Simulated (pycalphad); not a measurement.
# Phase fractions of Al-0.7459Li-1.928Cu (wt.%)

Computed with pycalphad from the COST 507 light-alloy database (1999), at 1 atm. The database dates from 1999; later assessments differ in places, in temperatures and in the compounds included. Amounts are mole fractions of atoms. Diffusion is slow at the low end, where real alloys seldom reach equilibrium.

| T (K) | LIQUID | FCC_A1 | ALCULI_TB | ALCULI_T1 | ALCULI_T2 |
|---|---|---|---|---|---|
| 950 | 1.000 | - | - | - | - |
| 925 | 0.528 | 0.472 | - | - | - |
| 900 | 0.078 | 0.922 | - | - | - |
| 875 | 0.005 | 0.995 | - | - | - |
| 850 | - | 1.000 | - | - | - |
| 725 | - | 1.000 | - | - | - |
| 700 | - | 0.995 | 0.005 | - | - |
| 675 | - | 0.987 | - | 0.013 | - |
| 650 | - | 0.981 | - | 0.019 | - |
| 625 | - | 0.976 | - | 0.024 | - |
| 600 | - | 0.973 | - | 0.027 | - |
| 575 | - | 0.971 | - | 0.029 | - |
| 550 | - | 0.964 | - | 0.027 | 0.009 |
| 525 | - | 0.954 | - | 0.020 | 0.026 |
| 500 | - | (withheld) | - | (withheld) | (withheld) |
| 475 | - | 0.938 | - | 0.008 | 0.054 |
| 450 | - | 0.932 | - | 0.004 | 0.064 |
| 425 | - | (withheld) | - | - | (withheld) |
| 400 | - | 0.926 | - | - | 0.074 |

Question: Some entries are withheld; supply them.

Answer: 
- 500, FCC_A1: 0.945
- 500, ALCULI_T1: 0.014
- 500, ALCULI_T2: 0.041
- 425, FCC_A1: 0.927
- 425, ALCULI_T2: 0.073

Database names, with the compositions (at.%) that they take in these runs: ALCULI_TB: Al 60 Cu 32 Li 8; ALCULI_T1: Al 50 Li 25 Cu 25; ALCULI_T2: Al 57 Li 32 Cu 11. FCC_A1 is fcc.
